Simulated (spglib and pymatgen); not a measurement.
Space group R-3m, hexagonal axes (No. 166); a = b = 3.5621 Å, c = 24.7213 Å, α = β = 90.00°, γ = 120.00°

```
atom  site  symmetry       x       y       z
----  ----  --------  ------  ------  ------
Tl      3a       -3m  0.0000  0.0000  0.0000
Tl      6c        3m  0.0000  0.0000  0.2209
```

### Question
What layers does a cut along (001) meet, and what is the surface unit cell?

### Answer
Surface mesh 3.562 Å × 3.562 Å, angle 120.0°, area 10.99 Å². The stacking repeats (up to a lateral shift) every 8.240 Å. Layers (atoms within 0.1 Å grouped), per mesh:

```tsv
layer	height (Å)	atoms	gap to next (Å)
1	0.00	Tl	2.78
2	2.78	Tl	2.68
3	5.46	Tl	2.78
```

Coordinates from mp-972351 of the Materials Project (computed, not measured). By spglib and pymatgen, symprec 0.01 Å.
